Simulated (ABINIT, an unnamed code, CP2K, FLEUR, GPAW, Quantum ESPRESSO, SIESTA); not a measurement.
# One structure in several programs: V3Re (P1, 4 atoms in the cell)

Self-consistent single point, at a second geometry (lattice scaled by 0.98). First geometry:

```yaml
crystal:
  lattice:
    - [0.00000, 3.00145, 3.00145]
    - [3.00145, 0.00000, 3.00145]
    - [3.00145, 3.00145, 0.00000]
  atoms:
    - { symbol: V, position: [0.76781, 0.74881, 0.74758] }
    - { symbol: V, position: [0.25730, 0.24710, 0.25073] }
    - { symbol: V, position: [0.98491, 0.99468, 0.99541] }
    - { symbol: Re, position: [0.48998, 0.50941, 0.50629] }
```

Shared settings, as the unnamed code writes them: kpoints.mp_grid.grid = 5 5 5; scf.occupations.method = gaussian; scf.occupations.width = 0.1 eV. Potentials and cutoffs stand in the table.

| code | model | ΔF from the first geometry (meV/atom) | pressure (GPa) | largest force (eV/Å) | cutoff |
|---|---|---|---|---|---|
| FLEUR | LDA (Perdew-Zunger), all-electron FLAPW (FLEUR), scalar-relativistic valence | – | – | 1.403 | Kmax 3.6 1/bohr |
| SIESTA | LDA PW92, numerical atomic orbitals DZP, PseudoDojo LDA standard norm-conserving potentials (rewritten from UPF to PSML) | -31.6 | 1.78 | 1.449 | grid 400 Ry |
| ABINIT | LDA (PW92), PAW (JTH v2.0 LDA PAW) | -11.6 | 5.71 | 1.375 | 30 Ha |
| Quantum ESPRESSO | LDA (PW92), PseudoDojo standard norm-conserving (LDA) pseudopotentials | -15.6 | 4.98 | 1.360 | 85 Ry |
| GPAW | LDA (Perdew-Wang 92), GPAW PAW datasets LDA (gpaw-data 1.0.1) | -13.4 | 5.44 | 1.363 | 800 eV |
| CP2K | LDA (Pade form), GPW, DZVP-MOLOPT-SR-GTH basis, GTH-PADE potentials (GTH_POTENTIALS) | -82.9 | -10.19 | 1.370 | grid 600 Ry |
| unnamed code | LDA (PW92), default PAW files made with PBE | -15.2 | 4.98 | 1.353 | default |

Size of the force on each atom (eV/Å): Sizes of forces hide their directions.

```json
[
 {"code": "FLEUR", "V1": "1.378", "V2": "0.705", "V3": "1.403", "Re4": "1.147"},
 {"code": "SIESTA", "V1": "1.399", "V2": "0.703", "V3": "1.449", "Re4": "1.166"},
 {"code": "ABINIT", "V1": "1.341", "V2": "0.674", "V3": "1.375", "Re4": "1.112"},
 {"code": "Quantum ESPRESSO", "V1": "1.320", "V2": "0.665", "V3": "1.360", "Re4": "1.096"},
 {"code": "GPAW", "V1": "1.311", "V2": "0.659", "V3": "1.363", "Re4": "1.079"},
 {"code": "CP2K", "V1": "1.256", "V2": "0.598", "V3": "1.370", "Re4": "0.928"},
 {"code": "unnamed code", "V1": "1.317", "V2": "0.664", "V3": "1.353", "Re4": "1.096"}
]
```

A dash marks a value that a program does not give, or that is left out as unsure.

On the unnamed code's run: spin-orbit coupling is off. Spin polarisation is off.

The spread over the programs that give each value: ΔF from the first geometry within 71.3 meV/atom; pressure within 15.90 GPa; largest force within 0.096 eV/Å.

SIESTA and CP2K use small atom-centred bases, whose incompleteness enters pressures, forces and empty levels differently from a plane-wave cutoff. FLEUR treats all electrons, but the usual bases taken here (sphere radii, linearisation, local orbitals, empty states) were not tested for convergence, so the values are no reference for the others. The unnamed code's pressure is given at a fixed set of plane waves, as the other plane-wave codes print theirs; with its correction for the finite basis it is 5.07 GPa. In the pressure, SIESTA (by 3.43) and CP2K (by 15.40) lie more than 1 GPa from the median of the plane-wave programs. In the force vectors, SIESTA (by 0.088) and CP2K (by 0.170) lie more than 0.08 eV/Å from the median of the plane-wave programs.

The starting cell comes from a database of computed structures (which also holds hypothetical and non-ambient phases and stackings), without a prior relaxation at this level. Its atoms were displaced at random from the sites of space group no. 225. For this run, on top of that: lattice scaled by 0.98.

Keys are those of the unnamed code.
